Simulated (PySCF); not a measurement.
Gas-phase reaction: 4 HSiNH₂ + 3 H₂ = 2 SiH₂(NH₂)₂ + Si₂H₆

Energies from PySCF, thermal terms from the rigid-rotor harmonic-oscillator model, ideal gas at 1 bar. † marks an energy on the PBE0/def2-TZVP geometry and frequencies; other levels use their own. MP2 and CCSD(T) freeze the core. 6-31G* has spherical d functions here. All species are closed-shell singlets. B3LYP is the form with VWN-RPA correlation. No R ln 2 is added for the mirror-image form of SiH₂(NH₂)₂. HSiNH₂, SiH₂(NH₂)₂: computed as isolated molecules; such fragments, hydroxides, amides, oligomers or adducts are transient or little studied in the gas. MP2 isn't extrapolated to the basis-set limit; its ΔH°(298 K) is -666.1 kJ in def2-SVP and -701.6 kJ in def2-TZVPP. CCSD(T) isn't extrapolated to the basis-set limit; its ΔH°(298 K) is -615.7 kJ in def2-SVP and -660.1 kJ in def2-TZVPP. The harmonic model lacks anharmonicity and excited electronic states, which grow with temperature; levels with a mode under 35 cm⁻¹ are left out. Internal rotation in HSiNH₂, SiH₂(NH₂)₂, Si₂H₆ is treated as a harmonic vibration of one conformer, which makes the entropy rough.

```json
[
 {"level": "B3LYP/6-31G*", "ΔE electronic, kJ": "-635", "ΔH°(298 K), kJ": "-594", "ΔS°(298 K), J/K": "-523", "ΔG°(800 K), kJ": "-173"},
 {"level": "BLYP/def2-TZVP†", "ΔE electronic, kJ": "-592", "ΔH°(298 K), kJ": "-552", "ΔS°(298 K), J/K": "-519", "ΔG°(800 K), kJ": "-136"},
 {"level": "CCSD(T)/def2-TZVPP†", "ΔE electronic, kJ": "-699", "ΔH°(298 K), kJ": "-660", "ΔS°(298 K), J/K": "-519", "ΔG°(800 K), kJ": "-243"},
 {"level": "HF/def2-TZVP†", "ΔE electronic, kJ": "-745", "ΔH°(298 K), kJ": "-705", "ΔS°(298 K), J/K": "-519", "ΔG°(800 K), kJ": "-289"},
 {"level": "MP2/def2-SVP†", "ΔE electronic, kJ": "-705", "ΔH°(298 K), kJ": "-666", "ΔS°(298 K), J/K": "-519", "ΔG°(800 K), kJ": "-249"},
 {"level": "PBE/def2-SVP", "ΔE electronic, kJ": "-667", "ΔH°(298 K), kJ": "-628", "ΔS°(298 K), J/K": "-522", "ΔG°(800 K), kJ": "-209"},
 {"level": "PBE/def2-TZVP†", "ΔE electronic, kJ": "-675", "ΔH°(298 K), kJ": "-636", "ΔS°(298 K), J/K": "-519", "ΔG°(800 K), kJ": "-219"},
 {"level": "PBE0/def2-SVP†", "ΔE electronic, kJ": "-731", "ΔH°(298 K), kJ": "-692", "ΔS°(298 K), J/K": "-519", "ΔG°(800 K), kJ": "-275"}
]
```
ΔH° is lowest at HF/def2-TZVP† and highest at BLYP/def2-TZVP†. No reference value is set beside these.
